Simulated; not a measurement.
**Converging the k-point mesh at a smearing width of 0.02 eV: Pt₃Ti (P4mm, 4 atoms in the cell)**

```
CELL_PARAMETERS angstrom
      3.93960     0.00000     0.00000
      0.00000     3.93960     0.00000
      0.00000     0.00000     3.93960
ATOMIC_POSITIONS crystal
  Ti 0.00000 0.00000 0.01269
  Pt 0.00000 0.50000 0.50000
  Pt 0.50000 0.00000 0.50000
  Pt 0.50000 0.50000 0.00000
```

Method of the run: PBE, PAW files (plane waves).

Base settings: basis.ecutwfc = 420 eV; kpoints.mp_grid.grid = 8 8 8; hamiltonian.xc = pbe; hamiltonian.pseudopotentials = {kind: paw} (the program's default PAW files); scf.occupations.method = gaussian; scf.occupations.width = 0.1 eV.

In this ladder: scf.occupations.width = 0.02 eV.

The count of work is k-points × plane waves × bands × iterations; it is no time. Core times come from one kind of shared machine, to one figure; runs under 30 s give none.

The starting cell has typed, rounded lattice constants, without a prior relaxation at this level. Its lattice was rescaled by up to half a per cent. One atom was moved a little off its site on purpose. Spin polarisation is off. The program's pressure includes its estimate of the finite-basis (Pulay) stress.

| kpoints.mp_grid.grid | free energy less the last step's (meV/atom) | pressure (GPa) | largest difference of a force vector from the last step's (eV/Å) | count of work / last | core time / last (rough) |
|---|---|---|---|---|---|
| 3 3 3 | 37.85 | 3.58 | 0.029 | 0.0083 | – |
| 4 4 4 | -0.32 | 1.29 | 0.029 | 0.027 | – |
| 5 5 5 | 4.30 | 1.49 | 0.008 | 0.025 | – |
| 6 6 6 | 1.92 | 1.53 | 0.010 | 0.050 | – |
| 8 8 8 | 1.09 | 1.68 | 0.000 | 0.10 | – |
| 9 9 9 | 0.15 | 1.59 | 0.004 | 0.10 | – |
| 11 11 11 | -0.37 | 1.54 | 0.003 | 0.16 | – |
| 14 14 14 | -0.09 | 1.63 | 0.004 | 0.40 | 0.6 |
| 16 16 16 | -0.17 | 1.60 | 0.000 | 0.50 | 0.5 |
| 20 20 20 | 0.00 | 1.61 | 0.000 | 1.0 | 1 |

Coarsest kpoints.mp_grid.grid that holds the forces within 0.02 eV/Å of the last step, with all finer ones: 5 5 5, at 0.025 of the last step's count of work; the step before is off by 0.029 eV/Å.

Coarsest kpoints.mp_grid.grid that holds the free energy within 5 meV/atom of the last step, with all finer ones: 4 4 4, at 0.027 of the last step's count of work; the step before is off by 38 meV/atom.

Coarsest kpoints.mp_grid.grid that holds the pressure within 0.05 GPa of the last step, with all finer ones: 14 14 14, at 0.40 of the last step's count of work; the step before is off by 0.07 GPa.

Keys are those of the program.
